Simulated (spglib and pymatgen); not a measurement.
**Pr₂Ga₅Cu₃ in P-4m2**

Space group P-4m2 (No. 115); a = b = 4.2180 Å, c = 10.2637 Å, α = β = γ = 90.00°

```json
[
 {"atom": "Pr", "site": "2g", "symmetry": "2mm.", "x": "0.0000", "y": "0.5000", "z": "0.2564"},
 {"atom": "Ga", "site": "2g", "symmetry": "2mm.", "x": "0.5000", "y": "0.0000", "z": "0.1358"},
 {"atom": "Ga", "site": "2g", "symmetry": "2mm.", "x": "0.5000", "y": "0.0000", "z": "0.3811"},
 {"atom": "Ga", "site": "1b", "symmetry": "-4m2", "x": "0.5000", "y": "0.5000", "z": "0.0000"},
 {"atom": "Cu", "site": "1d", "symmetry": "-4m2", "x": "0.0000", "y": "0.0000", "z": "0.5000"},
 {"atom": "Cu", "site": "1a", "symmetry": "-4m2", "x": "0.0000", "y": "0.0000", "z": "0.0000"},
 {"atom": "Cu", "site": "1c", "symmetry": "-4m2", "x": "0.5000", "y": "0.5000", "z": "0.5000"}
]
```

Task: List all atoms of the conventional cell.

Result: 10 atoms, in fractional coordinates:

| atom | x | y | z |
|---|---|---|---|
| Pr | 0.0000 | 0.5000 | 0.2564 |
| Pr | 0.5000 | 0.0000 | 0.7436 |
| Ga | 0.0000 | 0.5000 | 0.8642 |
| Ga | 0.5000 | 0.0000 | 0.1358 |
| Ga | 0.0000 | 0.5000 | 0.6189 |
| Ga | 0.5000 | 0.0000 | 0.3811 |
| Ga | 0.5000 | 0.5000 | 0.0000 |
| Cu | 0.0000 | 0.0000 | 0.5000 |
| Cu | 0.0000 | 0.0000 | 0.0000 |
| Cu | 0.5000 | 0.5000 | 0.5000 |

Structure: Materials Project mp-1219852, relaxed with DFT. By spglib and pymatgen, symprec 0.01 Å.
